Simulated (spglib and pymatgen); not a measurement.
## Ba$_{2}$MgH$_{6}$ in P-3m1

```cif
data_H6Ba2Mg
_chemical_formula_sum 'Ba2 Mg1 H6'
_space_group_name_H-M_alt 'P-3m1'
_space_group_IT_number 164
_space_group_name_Hall '-P 3 2"'
_cell_length_a 5.71782
_cell_length_b 5.71782
_cell_length_c 4.53831
_cell_angle_alpha 90.000
_cell_angle_beta 90.000
_cell_angle_gamma 120.000
loop_
_atom_site_label
_atom_site_type_symbol
_atom_site_symmetry_multiplicity
_atom_site_Wyckoff_symbol
_atom_site_fract_x
_atom_site_fract_y
_atom_site_fract_z
_atom_site_occupancy
Ba1 Ba 2 d 0.66667 0.33333 0.26704 1
Mg1 Mg 1 a 0.00000 0.00000 0.00000 1
H1 H 6 i 0.17036 0.34073 0.22467 1
```

Problem. How many optical modes are there at Γ, of which symmetry, and which show in IR and Raman spectra?

Solution. Point group -3m, 9 atoms in the primitive cell, 27 modes. Γ = 3A1g + A2g + 4Eg + A1u + 4A2u + 5Eu. Acoustic: A2u + Eu. IR active: 3A2u + 4Eu. Raman active: 3A1g + 4Eg. Silent: A2g + A1u. (Labels as in phonopy's character tables, standard setting.)

Coordinates from mp-643370 of the Materials Project (computed, not measured). Worked out with spglib and pymatgen to 0.01 Å.
